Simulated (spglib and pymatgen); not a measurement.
A powder of Nb(ZnGa)3 is trigonal.

Simulated powder pattern, Cu Kα, λ = 1.54184 Å (kinematic, ideal powder, no thermal factors, no anomalous dispersion; the 18 strongest lines at most, above 1 %, up to 2θ = 90°):

```json
[
 {"2θ (°)": "19.11", "I/Imax (%)": "8.6"},
 {"2θ (°)": "20.01", "I/Imax (%)": "20"},
 {"2θ (°)": "22.89", "I/Imax (%)": "3.9"},
 {"2θ (°)": "37.57", "I/Imax (%)": "3.9"},
 {"2θ (°)": "38.54", "I/Imax (%)": "7.2"},
 {"2θ (°)": "38.79", "I/Imax (%)": "38"},
 {"2θ (°)": "39.02", "I/Imax (%)": "4.1"},
 {"2θ (°)": "40.66", "I/Imax (%)": "100"},
 {"2θ (°)": "46.76", "I/Imax (%)": "66"},
 {"2θ (°)": "50.95", "I/Imax (%)": "1.9"},
 {"2θ (°)": "52.10", "I/Imax (%)": "2.9"},
 {"2θ (°)": "66.98", "I/Imax (%)": "21"},
 {"2θ (°)": "69.56", "I/Imax (%)": "19"},
 {"2θ (°)": "80.18", "I/Imax (%)": "13"},
 {"2θ (°)": "82.60", "I/Imax (%)": "23"},
 {"2θ (°)": "83.22", "I/Imax (%)": "3.8"},
 {"2θ (°)": "83.81", "I/Imax (%)": "11"},
 {"2θ (°)": "88.03", "I/Imax (%)": "10"}
]
```

Question: Index the lines and give the lattice centring and cell parameters.

Answer: Centring R, a = 5.406 Å, b = 5.406 Å, c = 13.930 Å, α = 90.00°, β = 90.00°, γ = 120.00°. Lines: 19.11° (0003), 20.01° (1 0 -1 1), 22.89° (0 1 -1 2), 37.57° (0 1 -1 5), 38.54° (1 1 -2 3), 38.79° (0006), 39.02° (0 2 -2 1), 40.66° (2 0 -2 2), 46.76° (0 2 -2 4), 50.95° (2 0 -2 5), 52.10° (2 1 -3 1), 66.98° (2 0 -2 8), 69.56° (2 2 -4 0), 80.18° (0 2 -2 10), 82.60° (2 2 -4 6), 83.22° (0 0 0 12), 83.81° (0 4 -4 2), 88.03° (4 0 -4 4). The structure behind the pattern has space group R-3m, hexagonal axes (No. 166); the lines alone need not fix it.

Structure: Materials Project mp-1220689, relaxed with DFT. Worked out with spglib and pymatgen to 0.01 Å.
